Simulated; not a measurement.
## Converging the exciton binding of Si3N4 (P6_3/m) with the mesh

Wanted: binding energy of Si3N4 (P6_3/m) against mesh, time and matrix size.

Method: Bethe-Salpeter equation with static RPA screening on PBE, plane waves, PAW; PAW set soft_1.

## 1. The starting structure

It takes space group P6_3/m (No. 176, hexagonal). The conventional cell has a = 7.604 Å, b = 7.604 Å, c = 2.906 Å, α = 90.00°, β = 90.00°, γ = 120.00°. Si has 4 N at 1.73 to 1.74 Å nearest. Nearest to N lie 3 Si at 1.74 Å. Nearest to N lie 3 Si at 1.73 Å. Farther neighbours and most contacts between anions are not listed.

Structure file:

```xyz
14
Lattice="7.6044 0.0000 0.0000 -3.8022 6.5856 0.0000 0.0000 0.0000 2.9063" Properties=species:S:1:pos:R:3 pbc="T T T"
Si    5.1801    1.1496    0.7266
Si    1.5945    5.0609    2.1797
Si    4.0188    3.9113    0.7266
Si   -1.3779    5.4360    2.1797
Si    2.2077    1.5247    0.7266
Si   -0.2166    2.6743    2.1797
N    -1.0237    2.1748    0.7266
N     5.2091    0.2009    2.1797
N     2.4306    4.6116    0.7266
N     4.8259    4.4108    2.1797
N    -1.4069    6.3847    0.7266
N     1.3716    1.9740    2.1797
N     3.8022    2.1952    0.7266
N     0.0000    4.3904    2.1797
```

The cell and positions come from the Crystallography Open Database and are kept as given unless a step says otherwise.

The rigid shift of the empty bands comes from a G0W0 run on this crystal that is not shown here.

## 2. 3×3×4 mesh, bands v18 to c8, scissors 1.755 eV, screening to 150 eV, broadening 0.15 eV

Light makes an electron and a hole together. The Bethe-Salpeter equation adds their screened attraction and their exchange, in a window of bands around the gap. The screening is rebuilt for this mesh, statically, with 236 empty bands and 150 eV, which need not match the G0W0 run that gave the shift.

The input, input.yaml:

```yaml
crystal:
  lattice:
    - [7.6044, 0.0, 0.0]
    - [-3.8022, 6.5856035805, 0.0]
    - [0.0, 0.0, 2.9063]
  atoms:
    - { symbol: Si, position: [0.768477, 0.174557, 0.25] }
    - { symbol: Si, position: [0.59392, 0.768477, 0.75] }
    - { symbol: Si, position: [0.825443, 0.59392, 0.25] }
    - { symbol: Si, position: [0.231523, 0.825443, 0.75] }
    - { symbol: Si, position: [0.40608, 0.231523, 0.25] }
    - { symbol: Si, position: [0.174557, 0.40608, 0.75] }
    - { symbol: "N", position: [0.0305, 0.33024, 0.25] }
    - { symbol: "N", position: [0.70026, 0.0305, 0.75] }
    - { symbol: "N", position: [0.66976, 0.70026, 0.25] }
    - { symbol: "N", position: [0.9695, 0.66976, 0.75] }
    - { symbol: "N", position: [0.29974, 0.9695, 0.25] }
    - { symbol: "N", position: [0.33024, 0.29974, 0.75] }
    - { symbol: "N", position: [0.6666666667, 0.3333333333, 0.25] }
    - { symbol: "N", position: [0.3333333333, 0.6666666667, 0.75] }
kpoints:
  mp_grid: { grid: [3, 3, 4] }
hamiltonian:
  xc: pbe
  pseudopotentials: { kind: paw, paw: { folder: soft_1 } }
scf:
  occupations: { method: fixed }
gw:
  n_empty_bands: 236
  ecut_chi: 150
  qp_bands: [v1, c1]
  qp_kpoints: []
  bse:
    transition_bands: [v18, c8]
    qp_source: scissors
    spin: singlet
    broadening: 0.15
    e_max: 12
    de: 0.1
    n_excitons: 12
    scissors: 1.755
```

Launch:

```
$ dft run input.yaml --threads 2 --pin off --max-ram 92160MiB --backend cuda --events-out ev --progress --plain --runs-dir out --devices 1 --max-vram 13GiB
```

Numbers of over 12 decimals in the logs are rounded to 6 here.

Output:

```text
GPUs: using 1 of 1 available (devices: 1).
Engine: dft, x86_64-unknown-linux-gnu
Pseudopotentials: kind: paw
Pseudopotential: Si, paw, valence charge 4, recommended cutoff 420 eV (normal), soft_1/Si.paw
Pseudopotential: N, paw, valence charge 5, recommended cutoff 420 eV (normal), soft_1/N.paw
Functional definition: PBE
  parameter kappa = 0.804
  parameter beta = 0.066725
  exchange = pbe_x(kappa = kappa, mu = beta*pi^2/3)
  correlation = pbe_c(beta = beta)
device memory: the entry about to start is reckoned to put 1.7 GiB on a device that reports 36.1 GiB free (of which the cap on the GPU budget leaves the run 13.0 GiB)
GPU FFT provider: cuFFT
GPU libraries: cuBLAS 13.8.2, cuFFT 12.4.0, cuSOLVER 12.3.4
Crystal: 14 atoms, lattice volume = 145.546 Å³
Basis set: ecut = 420 eV, 2823 PW (Γ)
Bands: 46, of which v1, the nominal top of the filled ones, is band 32 counted from 1 (31 counted from 0)
Symmetry: 12 space group operations
Space group: P63/m (ITA 176), of the structure as read, at distance tolerance 5.3e-5 Å
k-points: 9 of 36
Non-local potential: Si, projectors of the file, l = 0: 2, l = 1: 2, l = 2: 1
Non-local potential: N, projectors of the file, l = 0: 2, l = 1: 2, l = 2: 1
PAW form: soft (Blöchl's): semilocal exchange-correlation on the pseudo side does not see the compensation charge
PAW one-centre angular grid: Si, 110 points (default); XC on 64 Gauss nodes
PAW one-centre angular grid: N, 110 points (default); XC on 64 Gauss nodes
Initial density: superposition of atomic densities (chi_scale 0.1, normalization cell, long waves kept (reshape's long-wave potential 0.02 eV rms))
Initial wavefunctions: pseudopotential atomic-orbital guess
GPU buffer pool allocated for 58320 grid points (all kernels)
GPU transforms: local potential and band sums: pruned to the plane-wave sphere, on 54×54×20
Functional: x = pbe(κ = 0.804, μ = 0.219515), c = pbe(β = 0.066725)
SCF iter   1: F=—  HF=-6913.295268 eV  |F-HF|=—  |Δ(HF+E_count)|=         —  Δρ=1.57e-1  dr2=3.74e1  ethr=3.10e-3  ⟨swp⟩=5.0  Hψ=1621  notcnv=0  defer=98
preconditioner: auto → Resta (q_TF=auto, 2.379 Å⁻¹)  ε∞=3.5  [insulator: Δε(μ)=6.053 eV  Ē_g=15.568 eV  n_scr=32 (ndim 8)  ℏωp=24.6 eV  f_vac=0.009  ε∞_Penn≈3.5]
SCF iter   2: F=—  HF=-6901.987923 eV  |F-HF|=—  |Δ(HF+E_count)|=    1.13e1  Δρ=4.97e-2  dr2=2.09e0  ethr=3.10e-3  ⟨swp⟩=3.6  Hψ=1110  notcnv=0  defer=94
SCF iter   3: F=—  HF=-6901.729278 eV  |F-HF|=—  |Δ(HF+E_count)|=   2.59e-1  Δρ=2.50e-2  dr2=5.07e-1  ethr=3.10e-3  ⟨swp⟩=1.0  Hψ=457  notcnv=0  defer=84
SCF iter   4: F=—  HF=-6901.713723 eV  |F-HF|=—  |Δ(HF+E_count)|=   1.56e-2  Δρ=2.19e-3  dr2=8.48e-3  ethr=7.92e-4  ⟨swp⟩=2.1  Hψ=396  notcnv=0  defer=104
SCF iter   5: F=—  HF=-6901.720958 eV  |F-HF|=—  |Δ(HF+E_count)|=   7.23e-3  Δρ=1.55e-3  dr2=3.52e-3  ethr=1.33e-5  ⟨swp⟩=2.9  Hψ=673  notcnv=0  defer=104
SCF iter   6: F=—  HF=-6901.720903 eV  |F-HF|=—  |Δ(HF+E_count)|=   5.45e-5  Δρ=3.91e-4  dr2=2.58e-4  ethr=5.50e-6  ⟨swp⟩=2.1  Hψ=625  notcnv=0  defer=104
SCF iter   7: F=—  HF=-6901.721065 eV  |F-HF|=—  |Δ(HF+E_count)|=   1.61e-4  Δρ=8.09e-5  dr2=1.59e-5  ethr=4.02e-7  ⟨swp⟩=2.0  Hψ=603  notcnv=0  defer=100
SCF iter   8: F=—  HF=-6901.721099 eV  |F-HF|=—  |Δ(HF+E_count)|=   3.46e-5  Δρ=2.05e-5  dr2=7.01e-7  ethr=2.48e-8  ⟨swp⟩=2.0  Hψ=669  notcnv=0  defer=90
SCF iter   9: F=-6901.721101 eV  HF=-6901.721101 eV  |F-HF|=2.17e-8  |Δ(HF+E_count)|=   1.59e-6  Δρ=2.76e-6  dr2=1.00e-8  ethr=1.56e-10  ⟨swp⟩=15.8  Hψ=2430  notcnv=0
SCF 1 converged in 9 iterations: F = -6901.721101 eV  dr2 = 1.00e-8
[...]
device memory: the entry about to start is reckoned to put 2.1 GiB on a device that reports 36.4 GiB free (of which the cap on the GPU budget leaves the run 13.0 GiB)
NSCF: frozen V_eff on 9 k-points
[...]
device memory: the entry about to start is reckoned to put 2.9 GiB on a device that reports 36.2 GiB free (of which the cap on the GPU budget leaves the run 13.0 GiB)
NSCF: frozen V_eff on 9 k-points
G₀W₀ screening: q 1/9
[... further progress lines ...]
BSE kernel: spin channel 1/1
BSE solve: spin channel 1/1
device memory: the entry about to start is reckoned to put 0.6 GiB on a device that reports 34.0 GiB free (of which the cap on the GPU budget leaves the run 13.0 GiB)
NSCF: frozen V_eff on 1 k-points
device memory: the entry about to start is reckoned to put 0.6 GiB on a device that reports 36.4 GiB free (of which the cap on the GPU budget leaves the run 13.0 GiB)
NSCF: frozen V_eff on 1 k-points
SCF converged after 9 iterations
Free energy (F): -6901.721101 eV
Harris-Foulkes:  -6901.721101 eV  (|F-HF|=2.17e-8)
Internal energy: -6901.721101 eV  (E = F + TS)
E sigma→0 (E₀):  -6901.721101 eV
Fermi energy:    8.226900 eV
--- Per-component energies (eV) ---
  E_band       = 63.946927
  E_kinetic    = 1336.355470
  E_local      = -2030.166333  (includes V_loc(G=0)·N_el)
  E_nonlocal   = 405.664415
  E_hartree    = 719.157523
  E_xc         = -828.776731
  E_vxc        = -908.733567  (∫ρ·V_xc dr)
  E_paw        = -4099.010523  (= ΣΔE_a)
  E_vpaw       = -177.496320  (= ΣTr[D̂ρ^β])
  E_aug_tail   = 0.007446  (compensation charges beyond the density's cutoff)
  E_ewald      = -2404.952369
  E_smearing   = -0.000000  (= −TS)
  E_closure    = 0.000000  (closes the sum)
  Σ components = -6901.721101   (vs F -6901.721101, Δ=0.00e0)
--- Band table (eV; the first three rows and the last of 9) ---
  k-point 0: bands = [... 28 lower, 7.0100, 7.8383, 7.8965, 8.1033, 12.6213, 13.0378, 13.1921, 13.1921, ... 10 higher]
  k-point 1: bands = [... 28 lower, 6.7188, 6.9718, 6.9718, 8.2269, 13.9994, 13.9994, 14.8659, 15.0404, ... 10 higher]
  k-point 2: bands = [... 28 lower, 6.6665, 6.6665, 6.9516, 6.9516, 13.0170, 13.0170, 13.0170, 13.0170, ... 10 higher]
  k-point 8: bands = [... 28 lower, 6.8897, 6.8897, 7.1799, 7.1799, 13.3302, 13.3302, 14.1461, 14.1461, ... 10 higher]
--- G₀W₀: static screening alone, 36 q-points, 236 empty bands' worth ---
  eigenvalues of the whole cell's RPA ε∞ on this k-mesh (on a slab, of 1 + 4πα/V) = 3.9897, 3.9897, 4.2578; static W/v taken at q = 0 is 0.240884
  bands read: the sum over 268 bands ends inside a degenerate multiplet in 1 slot, whose members it reads at an even weight; the widest, k=6: bands 268 to 269 (counted from 1) at 1/2 each
  no quasiparticle row is asked (gw.qp_kpoints: []): no self-energy is formed
--- BSE, the full Hamiltonian: transition bands 15..40 (1-based), QP source scissors Δ = 1.7550 eV, η = 0.1500 eV ---
  direct gap over the transition bands E_g = 6.2730 eV
  independent-particle ε₂ (isotropic): the first peak in photon energy that reaches 0.5 of the largest value on the photon grid stands at 9.5000 eV
  singlet: D = 5300 transitions (at most N_k N_v N_c = 36·19·10), matrices of 62.46 MB by symmetry, their asymmetry as assembled 2.78e-17
    solver: dense (5300 poles)
    ε₂ (isotropic): the first peak in photon energy that reaches 0.5 of the largest value on the photon grid stands at 8.7000 eV
    lowest excitons Ω (binding E_g − Ω): Ω1 = 5.5930 eV (0.6800 eV) Ω2 = 5.7724 eV (0.5006 eV) Ω3 = 5.7964 eV (0.4766 eV)
```

Run time: 22 s. Hardware: 1 × NVIDIA H100 80GB HBM3 (shared by 6 runs) with 2 threads of AMD EPYC 7R13 (Zen 3), shared host; peak memory 1.8 GiB; 23 s of CPU time.

The column dr2 measures how far the density is from self-consistency, as an energy; F and HF (Harris–Foulkes) agree once it is small.

Numbers from this step:

* RPA ε∞ on this mesh (eigenvalues): 3.990, 3.990, 4.258
* lowest singlet exciton: 5.593 eV
* binding of the lowest state below the direct gap: 0.6800 eV
* direct gap of the transition levels: 6.273 eV
* transitions in the window: 5300

The binding is 1.2 times the screened Coulomb term of one mesh cell (0.58 eV), so it is not shown settled.

The lowest singlet stands at 5.593 eV, 0.680 eV under the least direct gap on its mesh.

The ε₂ has structure finer than the step of the table below, so its rows give means over 0.5 eV, whole bins alone (the curve runs from 0 to 12 eV). Peaks (eV: height): BSE xx=yy 7.50: 4.56, 8.60: 6.30; BSE zz 9.00: 17.9; no interaction, no local fields xx=yy 9.50: 5.66, 10.30: 6.49; no interaction, no local fields zz 10.70: 18.7.

Lorentzian half-width 0.15 eV; transition window only. Limits: finite bands, cutoff and mesh; coarse k mesh; exciton not shown settled in the k mesh. ε₂ against photon energy; means over each step:

```csv
photon energy (eV),BSE xx=yy,BSE zz,"no interaction, no local fields xx=yy","no interaction, no local fields zz"
0.5,0.00355,0.00421,0.00230,0.00266
1.0,0.00727,0.00861,0.00468,0.00540
1.5,0.0113,0.0134,0.00723,0.00832
2.0,0.0160,0.0188,0.0100,0.0115
2.5,0.0216,0.0253,0.0133,0.0152
3.0,0.0286,0.0332,0.0171,0.0194
3.5,0.0379,0.0435,0.0217,0.0245
4.0,0.0510,0.0577,0.0277,0.0310
4.5,0.0708,0.0785,0.0356,0.0394
5.0,0.105,0.115,0.0468,0.0511
5.5,0.178,0.221,0.0640,0.0694
6.0,0.512,0.476,0.0943,0.113
6.5,1.70,1.04,0.170,0.270
7.0,3.72,1.96,0.532,0.437
7.5,4.12,4.00,1.66,0.674
8.0,4.12,5.78,2.51,1.43
8.5,5.61,11.0,2.69,2.68
9.0,5.13,14.2,3.07,3.66
9.5,4.76,5.96,5.02,5.54
10.0,4.06,3.01,5.35,6.85
10.5,3.29,2.60,5.23,13.5
11.0,2.69,2.40,4.05,9.63
11.5,2.59,1.04,3.39,3.83
```

## 3. 3×3×6 mesh, bands v18 to c8, scissors 1.755 eV, screening to 150 eV, broadening 0.15 eV

Changes to input.yaml since step 2:

```diff
@@ -21,3 +21,3 @@
 kpoints:
-  mp_grid: { grid: [3, 3, 4] }
+  mp_grid: { grid: [3, 3, 6] }
 hamiltonian:
@@ -35,3 +35,3 @@
     qp_source: scissors
-    spin: singlet
+    spin: both
     broadening: 0.15
```

Output:

```text
GPUs: using 1 of 1 available (devices: 1).
[...]
GPU FFT provider: cuFFT
GPU libraries: cuBLAS 13.8.2, cuFFT 12.4.0, cuSOLVER 12.3.4
Crystal: 14 atoms, lattice volume = 145.546 Å³
Basis set: ecut = 420 eV, 2823 PW (Γ)
Bands: 46, of which v1, the nominal top of the filled ones, is band 32 counted from 1 (31 counted from 0)
Symmetry: 12 space group operations
[...]
k-points: 12 of 54
[...]
GPU buffer pool allocated for 58320 grid points (all kernels)
[...]
SCF iter   1: F=—  HF=-6913.316093 eV  |F-HF|=—  |Δ(HF+E_count)|=         —  Δρ=1.57e-1  dr2=3.74e1  ethr=3.10e-3  ⟨swp⟩=5.0  Hψ=2168  notcnv=0  defer=128
[...]
SCF iter   9: F=-6901.770867 eV  HF=-6901.770867 eV  |F-HF|=2.52e-8  |Δ(HF+E_count)|=   1.50e-6  Δρ=2.81e-6  dr2=1.08e-8  ethr=1.56e-10  ⟨swp⟩=16.2  Hψ=3197  notcnv=0
SCF 1 converged in 9 iterations: F = -6901.770867 eV  dr2 = 1.08e-8
[...]
Fermi energy:    8.296649 eV
[...]
--- Band table (eV; the first three rows and the last of 12) ---
  k-point 0: bands = [... 28 lower, 7.0065, 7.8341, 7.8928, 8.0990, 12.6203, 13.0359, 13.1908, 13.1908, ... 10 higher]
  k-point 1: bands = [... 28 lower, 7.0309, 7.0309, 7.1536, 8.2966, 14.0360, 14.2698, 14.2698, 14.4709, ... 10 higher]
  k-point 2: bands = [... 28 lower, 6.5843, 6.8530, 6.8530, 7.9605, 13.3646, 13.3646, 14.2699, 14.2699, ... 10 higher]
  k-point 11: bands = [... 28 lower, 6.8864, 6.8864, 7.1765, 7.1765, 13.3284, 13.3284, 14.1446, 14.1446, ... 10 higher]
--- G₀W₀: static screening alone, 54 q-points, 236 empty bands' worth ---
[...]
no quasiparticle row is asked (gw.qp_kpoints: []): no self-energy is formed
[...]
direct gap over the transition bands E_g = 6.2763 eV
[...]
solver: dense (8036 poles)
[...]
triplet (exchange-off; dark — its exciton energies are the physical product): D = 8036 transitions (at most N_k N_v N_c = 54·19·10), matrices of 143.53 MB by symmetry, their asymmetry as assembled 2.20e-17
    solver: dense (8036 poles)
[...]
[key lines of the parts left out:]
SCF converged after 9 iterations
Free energy (F): -6901.770867 eV
```

Elapsed: 35 s, on 1 × NVIDIA H100 80GB HBM3 (shared by 6 runs) with 2 threads; peak memory 2.2 GiB.

Numbers from this step:

```yaml
rpa_eps_infinity_on_this_mesh_eigenvalues: 3.987, 3.987, 4.084
lowest_singlet_exciton: 5.697 eV
binding_of_the_lowest_state_below_the_direct_gap: 0.5796 eV
direct_gap_of_the_transition_levels: 6.276 eV
transitions_in_the_window: 8036
lowest_triplet_exciton: 5.690 eV
triplet_binding: 0.5866 eV
```

The binding is 1.1 times the screened Coulomb term of one mesh cell (0.51 eV), so it is not shown settled.

The lowest singlet stands at 5.697 eV, 0.580 eV under the least direct gap on its mesh; the first exciton run gave 5.593 eV and 0.680 eV.

## 4. 6×6×8 mesh, bands v6 to c7, scissors 1.755 eV, screening to 150 eV, broadening 0.15 eV

The wider an exciton spreads, the denser the mesh its binding needs; here is another one.

Changes to input.yaml since step 3:

```diff
@@ -21,3 +21,3 @@
 kpoints:
-  mp_grid: { grid: [3, 3, 6] }
+  mp_grid: { grid: [6, 6, 8] }
 hamiltonian:
@@ -33,5 +33,5 @@
   bse:
-    transition_bands: [v18, c8]
+    transition_bands: [v6, c7]
     qp_source: scissors
-    spin: both
+    spin: singlet
     broadening: 0.15
```

Output:

```text
GPUs: using 1 of 1 available (devices: 1).
[...]
GPU FFT provider: cuFFT
GPU libraries: cuBLAS 13.8.2, cuFFT 12.4.0, cuSOLVER 12.3.4
Crystal: 14 atoms, lattice volume = 145.546 Å³
Basis set: ecut = 420 eV, 2823 PW (Γ)
Bands: 46, of which v1, the nominal top of the filled ones, is band 32 counted from 1 (31 counted from 0)
Symmetry: 12 space group operations
[...]
k-points: 40 of 288
[...]
k-point 39: bands = [... 28 lower, 6.8861, 6.8861, 7.1763, 7.1763, 13.3283, 13.3283, 14.1445, 14.1445, ... 10 higher]
--- G₀W₀: static screening alone, 288 q-points, 236 empty bands' worth ---
[...]
no quasiparticle row is asked (gw.qp_kpoints: []): no self-energy is formed
[...]
direct gap over the transition bands E_g = 6.2765 eV
[...]
solver: dense (12357 poles)
[...]
[key lines of the parts left out:]
SCF converged after 9 iterations
Free energy (F): -6901.773496 eV
Fermi energy:    8.278530 eV
```

Wall time 3.1 min (1 × NVIDIA H100 80GB HBM3 (shared by 6 runs) with 2 threads); peak memory 5 GiB; 5.6 min of CPU time.

Numbers from this step:

| Quantity | Value |
| --- | --- |
| RPA ε∞ on this mesh (eigenvalues) | 3.986, 3.986, 4.059 |
| lowest singlet exciton | 5.776 eV |
| binding of the lowest state below the direct gap | 0.5007 eV |
| direct gap of the transition levels | 6.276 eV |
| transitions in the window | 12357 |

The binding is 1.7 times the screened Coulomb term of one mesh cell (0.29 eV), so it is not shown settled.

The lowest singlet stands at 5.776 eV, 0.501 eV under the least direct gap on its mesh; the first exciton run gave 5.593 eV and 0.680 eV.

Lorentzian half-width 0.15 eV; transition window only. Limits: finite bands, cutoff and mesh; exciton not shown settled in the k mesh. Table of ε₂ by photon energy; read off at these points:

```csv
photon energy (eV),BSE xx=yy,BSE zz,"no interaction, no local fields xx=yy","no interaction, no local fields zz"
0.0,0,0,0,0
1.0,0.00385,0.00307,0.00272,0.00211
2.0,0.00857,0.00680,0.00591,0.00457
3.0,0.0156,0.0123,0.0103,0.00790
4.0,0.0286,0.0222,0.0172,0.0131
5.0,0.0606,0.0465,0.0305,0.0230
6.0,0.226,0.175,0.0649,0.0525
7.0,2.62,1.06,0.358,0.252
7.7,3.55,4.15,1.95,0.547
8.0,3.49,3.89,2.28,1.15
8.7,2.70,1.95,3.54,3.12
9.0,2.26,1.30,3.45,3.51
9.2,1.95,0.964,3.34,3.82
10.0,0.807,0.462,2.54,1.98
11.0,0.124,0.106,0.528,0.440
12.0,0.0378,0.0293,0.0756,0.0634
```

## 5. Side by side

Times are wall times on 1 × NVIDIA H100 80GB HBM3 (shared by 6 runs) with 2 threads of AMD EPYC 7R13 (Zen 3), shared host, good to a factor of about two.

```csv
mesh,window,start,shift (eV),cutoff (eV),matrix size,direct gap (eV),lowest singlet (eV),binding (eV),mesh cell's term (eV),time
3×3×4,v18–c8,PBE,1.755,150,5300,6.273,5.593,0.680,0.577,22 s
3×3×6,v18–c8,PBE,1.755,150,8036,6.276,5.697,0.580,0.511,35 s
6×6×8,v6–c7,PBE,1.755,150,12357,6.276,5.776,0.501,0.293,3.1 min
```

## 6. What came out

```json
{"3×3×4": "lowest singlet 5.593 eV, binding 0.680 eV", "3×3×6": "lowest singlet 5.697 eV, binding 0.580 eV", "6×6×8": "lowest singlet 5.776 eV, binding 0.501 eV"}
```

**Reading.** From 3×3×4 to 6×6×8 the binding goes from 0.680 eV to 0.501 eV, for 8.5 times the time. The last step moves it by −0.079 eV, so it is not yet converged. The band window was narrowed on the denser meshes to hold the matrix down, which also moves the result a little. One cell of this mesh carries a screened Coulomb term of about 0.29 eV (Madelung constant of a cube times e² over ε∞ and the supercell's size, a rough estimate for this lattice), and the binding is 1.7 times that, so this mesh alone does not show it settled. The window of bands is narrow; wider windows bind more. These are zero-momentum states under the direct gap; where the gap is indirect they can lie above it.

[Paths, hosts, dates, memory and timing lines, banners, echoed tables and standing remarks are left out of the program output.]

[Logs are printed without paths, hosts, clocks, repeated set-up lines and the standing remarks that a program may print on its own settings, such as how far it seeks lower states.]

[Runs of the session that timed out or met a known fault of the program may be left out.]

[Cells called generated may have been cut or substituted from an entry of the Crystallography Open Database or the Materials Project.]

[Hosts, paths, dates, database ids (printed as entryN), source tags and the programs' standing remarks are cut or masked in the printed files.]
